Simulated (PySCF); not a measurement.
Precursor series W F-CH3. Gas-phase values, no solvent. One relaxed conformer stands for each flexible species; it need not be the lowest.

Calculation: TPSSh-D3(BJ)/def2-TZVP // r2SCAN-D4/def2-SVP (PySCF). All candidates: neutral, multiplicity 1. 

| Property | Value |
|---|---|
| dipole moment | 1.74 D |
| HOMO–LUMO gap | 4.14 eV |
| LUMO | -3.18 eV |

### Question
Say which member has these values.
A) [W(F)2(CH3)4]
B) [W(CH3)6]
C) [W(F)5(CH3)]
D) [W(F)(CH3)5]

### Answer
A, [W(F)2(CH3)4]. The others give [W(F)5(CH3)]: 2.05 D, 4.40 eV, -4.56 eV; [W(CH3)6]: 1.54 D, 3.87 eV, -2.49 eV; [W(F)(CH3)5]: 1.18 D, 3.95 eV, -2.82 eV
